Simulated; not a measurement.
Breaking a bond: NaH, singlet.

Levels: RCCSD(T) = CCSD(T) on RHF/aug-cc-pVTZ, frozen core; RKS-PBE = restricted PBE/aug-cc-pVTZ run with an electronic-structure code; RKS-B3LYP = restricted B3LYP/aug-cc-pVTZ; RKS-CAM-B3LYP = restricted CAM-B3LYP/aug-cc-pVTZ; UCCSD(T) = CCSD(T) on UHF/aug-cc-pVTZ, frozen core; UKS-CAM-B3LYP = unrestricted CAM-B3LYP/aug-cc-pVTZ run with an electronic-structure code; UKS-PBE = unrestricted PBE/aug-cc-pVTZ; UKS-B3LYP = unnamed code with unrestricted B3LYP/aug-cc-pVTZ; FCI = full CI/aug-cc-pVTZ, frozen core.

Cost and accuracy over the 23 points of the scan, with FCI as yardstick. Costs are rough ratios of core time on shared cores, each with its mean field (Kohn-Sham runs search longer for lower solutions than correlated ones do); the miss is the largest error against full CI of the curve after the mean shift, in mEh.

Problem. Which is the cheapest of these levels that stays within 7.3 mEh of FCI?

Solution. RCCSD(T).

```tsv
level	relative cost	largest error
RCCSD(T)	1	0.0
RKS-PBE	1	19.1
RKS-B3LYP	1	29.7
RKS-CAM-B3LYP	1	47.7
UCCSD(T)	2	0.1
UKS-CAM-B3LYP	4	8.5
UKS-PBE	4	4.0
UKS-B3LYP	4	6.1
```

Costs within a factor of two of each other count as equal.

With two correlated electrons CCSD is exact in the basis where it finds the lowest root (RCCSD(T), UCCSD(T)). The restricted form behind RKS-PBE, RKS-B3LYP, RKS-CAM-B3LYP keeps the bonding electrons paired and can't separate into open-shell fragments. The unrestricted determinant behind UCCSD(T) is spin-contaminated at 2.37 to 7.55 Å (<S²> up to 1.0, against 0.00 for a pure singlet). The unrestricted determinant behind UKS-CAM-B3LYP, UKS-B3LYP is spin-contaminated at 2.86 to 7.55 Å (<S²> up to 1.0, against 0.00 for a pure singlet). The unrestricted determinant behind UKS-PBE is spin-contaminated at 3.12 to 7.55 Å (<S²> up to 1.0, against 0.00 for a pure singlet).
